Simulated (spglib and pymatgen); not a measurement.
Space group P-1 (No. 2); a = 8.794 Å, b = 8.797 Å, c = 8.925 Å, α = 90.11°, β = 118.99°, γ = 119.98°

```tsv
atom	site	symmetry	x	y	z
Nb	2i	1	0.2161	0.8580	0.0776
Nb	2i	1	0.2163	0.3598	0.5774
P	2i	1	0.0009	0.0332	0.7509
P	2i	1	0.2823	0.5314	0.2472
P	2i	1	0.7178	0.2475	0.2552
O	2i	1	0.2893	0.7069	0.2216
O	2i	1	0.1292	0.0006	0.9214
O	2i	1	0.1315	0.1356	0.4141
O	2i	1	0.1552	0.2051	0.7330
O	2i	1	0.1504	0.9393	0.2354
O	2i	1	0.4808	0.5600	0.2750
O	2i	1	0.0931	0.7268	0.5741
O	2i	1	0.0893	0.3668	0.0774
O	2i	1	0.7239	0.2174	0.0908
O	2i	1	0.5157	0.0829	0.2279
O	2i	1	0.2727	0.5024	0.4110
O	2i	1	0.7164	0.4201	0.2756
```

Q: Compute the powder pattern for Cu Kα radiation (λ = 1.54184 Å).

A: Simulated powder pattern, Cu Kα, λ = 1.54184 Å (kinematic, ideal powder, no thermal factors, no anomalous dispersion; the 30 strongest lines at most, above 1 %, up to 2θ = 90°):

```json
[
 {"2θ (°)": "14.04", "I/Imax (%)": "38", "hkl": "(100)"},
 {"2θ (°)": "14.12", "I/Imax (%)": "33", "hkl": "(0 -1 1)"},
 {"2θ (°)": "14.15", "I/Imax (%)": "30", "hkl": "(-1 1 1)"},
 {"2θ (°)": "19.75", "I/Imax (%)": "70", "hkl": "(1 -1 1)"},
 {"2θ (°)": "19.78", "I/Imax (%)": "73", "hkl": "(011)"},
 {"2θ (°)": "19.90", "I/Imax (%)": "79", "hkl": "(-1 0 2)"},
 {"2θ (°)": "20.19", "I/Imax (%)": "100", "hkl": "(1 -2 0)+(1 1 -1)"},
 {"2θ (°)": "20.20", "I/Imax (%)": "50", "hkl": "(-2 1 1)"},
 {"2θ (°)": "23.44", "I/Imax (%)": "26", "hkl": "(2 -1 0)"},
 {"2θ (°)": "23.45", "I/Imax (%)": "27", "hkl": "(110)"},
 {"2θ (°)": "23.52", "I/Imax (%)": "26", "hkl": "(1 -2 1)"},
 {"2θ (°)": "23.56", "I/Imax (%)": "26", "hkl": "(-1 2 1)"},
 {"2θ (°)": "23.61", "I/Imax (%)": "26", "hkl": "(1 1 -2)"},
 {"2θ (°)": "23.65", "I/Imax (%)": "26", "hkl": "(-2 1 2)"},
 {"2θ (°)": "28.30", "I/Imax (%)": "50", "hkl": "(200)"},
 {"2θ (°)": "28.47", "I/Imax (%)": "48", "hkl": "(0 -2 2)"},
 {"2θ (°)": "28.53", "I/Imax (%)": "48", "hkl": "(-2 2 2)"},
 {"2θ (°)": "31.48", "I/Imax (%)": "16", "hkl": "(2 -1 1)"},
 {"2θ (°)": "31.50", "I/Imax (%)": "16", "hkl": "(111)"},
 {"2θ (°)": "31.59", "I/Imax (%)": "16", "hkl": "(1 -2 2)"},
 {"2θ (°)": "31.66", "I/Imax (%)": "15", "hkl": "(-1 2 2)"},
 {"2θ (°)": "31.74", "I/Imax (%)": "15", "hkl": "(1 1 -3)"},
 {"2θ (°)": "31.78", "I/Imax (%)": "14", "hkl": "(-2 1 3)"},
 {"2θ (°)": "35.07", "I/Imax (%)": "12", "hkl": "(2 -3 1)"},
 {"2θ (°)": "35.34", "I/Imax (%)": "19", "hkl": "(0 -3 1)"},
 {"2θ (°)": "35.35", "I/Imax (%)": "39", "hkl": "(-3 0 2)+(-3 3 1)"},
 {"2θ (°)": "45.82", "I/Imax (%)": "14", "hkl": "(3 1 -1)+(-4 1 1)"},
 {"2θ (°)": "46.05", "I/Imax (%)": "13", "hkl": "(1 3 -3)+(-3 4 2)"},
 {"2θ (°)": "55.24", "I/Imax (%)": "22", "hkl": "(1 -5 1)+(1 4 -2)"},
 {"2θ (°)": "55.27", "I/Imax (%)": "23", "hkl": "(-5 4 2)+(-4 5 1)"}
]
```

Coordinates from mp-540332 of the Materials Project (computed, not measured). (spglib and pymatgen; tolerance 0.01 Å.)
